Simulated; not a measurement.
## Variants of one calculation on ScCl3 (R32, 8 atoms in the cell)

```yaml
crystal:
  lattice:
    - [3.28228, 1.89502, 5.54358]
    - [-3.28228, 1.89502, 5.54358]
    - [0.00000, -3.79005, 5.54358]
  atoms:
    - { symbol: Sc, position: [0.23700, 0.23700, 0.23700] }
    - { symbol: Sc, position: [0.76300, 0.76300, 0.76300] }
    - { symbol: Cl, position: [0.43000, 0.57000, 0.00000] }
    - { symbol: Cl, position: [0.00000, 0.43000, 0.57000] }
    - { symbol: Cl, position: [0.57000, 0.00000, 0.43000] }
    - { symbol: Cl, position: [0.07000, 0.93000, 0.50000] }
    - { symbol: Cl, position: [0.50000, 0.07000, 0.93000] }
    - { symbol: Cl, position: [0.93000, 0.50000, 0.07000] }
```

Base run A: PBE run with an electronic-structure code, self-consistent single point.

Its settings: kpoints.mp_grid.grid = 5 5 5; hamiltonian.xc = pbe; hamiltonian.pseudopotentials = {kind: paw} (the program's default PAW files); scf.occupations.method = cold; scf.occupations.width = 0.136 eV.

The starting cell was generated: these elements placed on a structure prototype, without a prior relaxation; it need not be a known phase or ordering of this composition. In the base run, with a pressure of about 9 GPa the cell is away from its equilibrium volume at this level. In the base run, forces exceed 1 eV/Å. The program's pressure includes its estimate of the finite-basis (Pulay) stress.

ΔF is the free energy per atom less that of run A. A dash stands where there is no value to compare (another energy zero or no entropy term, no result, no spin, no clean gap, or a mesh too coarse for one). Absolute energies have different zeros for different potentials, functionals, Hubbard and dispersion terms and are not compared across them.

Run A gave: pressure (GPa) 8.67; largest force (eV/Å) 3.712; gap on the mesh (eV) 2.470; k-points 19.

Runs:
- B: hamiltonian.xc: pbe → revpbe [revPBE]
- C: crystal.symmetry.detect: default → false
- D: kpoints.mp_grid.grid: 5 5 5 → 4 4 4
- E: scf.mixing.algorithm: default (the program chose MSR1) → anderson; scf.mixing.beta: default → 0.9
- F: scf.mixing.algorithm: default (the program chose MSR1) → broyden
- G: scf.algorithm: default → direct_min

**Question.** What does run B change against A?

**Answer.** The pressure goes from 8.67 to 10.26 GPa, the largest force goes from 3.712 to 3.748 eV/Å and the gap on the mesh goes from 2.470 to 2.520 eV.

| run | ΔF (meV/atom) | pressure (GPa) | largest force (eV/Å) | gap on the mesh (eV) | k-points |
|---|---|---|---|---|---|
| A | 0.00 | 8.67 | 3.712 | 2.470 | 19 |
| B | – | 10.26 | 3.748 | 2.520 | 19 |
| C | 0.00 | 8.67 | 3.712 | 2.470 | 63 |
| D | 0.03 | 8.67 | 3.712 | 2.470 | 13 |
| E | 0.00 | 8.67 | 3.712 | 2.470 | 19 |
| F | 0.00 | 8.67 | 3.712 | 2.470 | 19 |
| G | 0.00 | 8.67 | 3.712 | 2.470 | 19 |

Keys are those of the program.
